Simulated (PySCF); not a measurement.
Gas-phase reaction: 3 GeH3Cl = Ge3H8 + HCl + 2 Cl

Method: PySCF energies plus ideal-gas RRHO corrections (1 bar). † marks an energy on the PBE0/def2-TZVP geometry and frequencies. MP2 and CCSD(T) freeze the core. Open shells (unrestricted): Cl (multiplicity 2, electronic degeneracy 6); the rest are closed-shell singlets. Spin-orbit splitting is ignored; it lowers the true energy and changes the entropy of Cl. B3LYP is the form with VWN-RPA correlation. Ge: all electrons, no relativistic terms. MP2 isn't extrapolated to the basis-set limit; its ΔH°(298 K) is 525.2 kJ in def2-SVP and 568.8 kJ in def2-TZVPP. CCSD(T) isn't extrapolated to the basis-set limit. The harmonic model lacks anharmonicity and excited electronic states, which grow with temperature; levels with a mode under 35 cm⁻¹ are left out. Internal rotation in Ge3H8 is treated as a harmonic vibration of one conformer, which makes the entropy rough.

ΔH° and ΔS° at 298 K: B3LYP/def2-TZVP† 543 kJ, 118 J/K; CCSD(T)/def2-SVP† 500 kJ, 118 J/K; M06-2X/def2-TZVP† 599 kJ, 118 J/K; MP2/def2-TZVPP† 569 kJ, 118 J/K.

Problem. With the heat capacities included, give log10 K (1 bar) at 500, 1200, 1400, 1600, 2000 K from B3LYP/def2-TZVP†, CCSD(T)/def2-SVP†, M06-2X/def2-TZVP†, MP2/def2-TZVPP†.

Solution. 
```json
[
 {"T (K)": "500", "B3LYP/def2-TZVP†": "-50.3", "CCSD(T)/def2-SVP†": "-45.9", "M06-2X/def2-TZVP†": "-56.3", "MP2/def2-TZVPP†": "-53.1"},
 {"T (K)": "1200", "B3LYP/def2-TZVP†": "-16.7", "CCSD(T)/def2-SVP†": "-14.8", "M06-2X/def2-TZVP†": "-19.1", "MP2/def2-TZVPP†": "-17.8"},
 {"T (K)": "1400", "B3LYP/def2-TZVP†": "-13.2", "CCSD(T)/def2-SVP†": "-11.6", "M06-2X/def2-TZVP†": "-15.3", "MP2/def2-TZVPP†": "-14.1"},
 {"T (K)": "1600", "B3LYP/def2-TZVP†": "-10.5", "CCSD(T)/def2-SVP†": "-9.1", "M06-2X/def2-TZVP†": "-12.4", "MP2/def2-TZVPP†": "-11.4"},
 {"T (K)": "2000", "B3LYP/def2-TZVP†": "-6.8", "CCSD(T)/def2-SVP†": "-5.7", "M06-2X/def2-TZVP†": "-8.3", "MP2/def2-TZVPP†": "-7.5"}
]
```
